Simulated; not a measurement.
Input (RPA@PBE/cc-pVQZ):

Input for the program:
```yaml
crystal:
  periodic: [false, false, false]
  atoms:
    - {symbol: Cl, position_ang: [0.00000000, 0.00000000, 0.00000000]}
basis:
  gaussian:
    orbitals: cc-pVQZ
hamiltonian:
  xc: pbe
magnetization: {spin_polarized: true, initial_magnetization: 1}
correlation: {method: rpa, electrons: outside_noble_gas}
scf: {lower_state_search: full}
```

Output:

```
Functional definition: PBE
integrals: 0.01 GiB planned
354 factors; integrals over basis functions are off by at most 2.1e-4 eV
mean field: 0.11 GiB planned
mean field evaluation 1: about -12516.2695 eV, gradient 5.2e0 eV
mean field evaluation 2: about -12516.2697 eV, gradient 5.2e0 eV
mean field evaluation 4: about -12516.4013 eV, gradient 1.1e0 eV
mean field evaluation 8: about -12516.4049 eV, gradient 1.0e-3 eV
mean field evaluation 16: about -12516.1048 eV, gradient 7.6e0 eV
mean field evaluation 32: about -12516.4047 eV, gradient 2.6e-1 eV
mean field evaluation 64: about -12516.4049 eV, gradient 6.5e-5 eV
mean field -12516.40488361 eV, -459.9693955486 hartree, gradient 4.7e-7 eV, S^2 0.753136; 7 other end points of the search recorded, 0 dependent functions left out
5 core orbitals not correlated
reference -12503.11054654 eV, -459.4808376725 hartree; 4, 3 occupied and 50, 51 virtual orbitals, 354 factors
Total energy: -12511.96041188 eV, -459.8060642253 hartree
```
